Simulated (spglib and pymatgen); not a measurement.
## HoP$_{5}$: one structure

```yaml
crystal:
  lattice:
    - [4.94684, 0.00000, 0.00000]
    - [0.00000, 9.36738, 0.00000]
    - [-1.13686, 0.00000, 5.21310]
  atoms:
    - { symbol: Ho, position: [0.00176, 0.75000, 0.34741] }
    - { symbol: Ho, position: [0.99824, 0.25000, 0.65259] }
    - { symbol: P, position: [0.27906, 0.75000, 0.89308] }
    - { symbol: P, position: [0.72094, 0.25000, 0.10692] }
    - { symbol: P, position: [0.61501, 0.59232, 0.95484] }
    - { symbol: P, position: [0.38499, 0.40768, 0.04516] }
    - { symbol: P, position: [0.38499, 0.09232, 0.04516] }
    - { symbol: P, position: [0.61501, 0.90768, 0.95484] }
    - { symbol: P, position: [0.71257, 0.52864, 0.59655] }
    - { symbol: P, position: [0.28743, 0.47136, 0.40345] }
    - { symbol: P, position: [0.28743, 0.02864, 0.40345] }
    - { symbol: P, position: [0.71257, 0.97136, 0.59655] }
```

Q: What is the symmetry of this crystal? Give space group, standard cell and sites.

A: Monoclinic, point group 2/m, Pearson symbol mP12; the primitive cell holds 12 atoms. Sites, in one of the equivalent choices of origin:

Space group P2₁/m (No. 11); a = 4.947 Å, b = 9.367 Å, c = 5.336 Å, α = γ = 90.00°, β = 102.30°

| atom | site | symmetry | x | y | z |
|---|---|---|---|---|---|
| Ho | 2e | m | 0.0018 | 0.7500 | 0.3474 |
| P | 2e | m | 0.7209 | 0.2500 | 0.1069 |
| P | 4f | 1 | 0.3850 | 0.0923 | 0.0452 |
| P | 4f | 1 | 0.2874 | 0.0286 | 0.4034 |

Structure: Materials Project mp-9851, relaxed with DFT. Analysis: spglib and pymatgen, 0.01 Å.
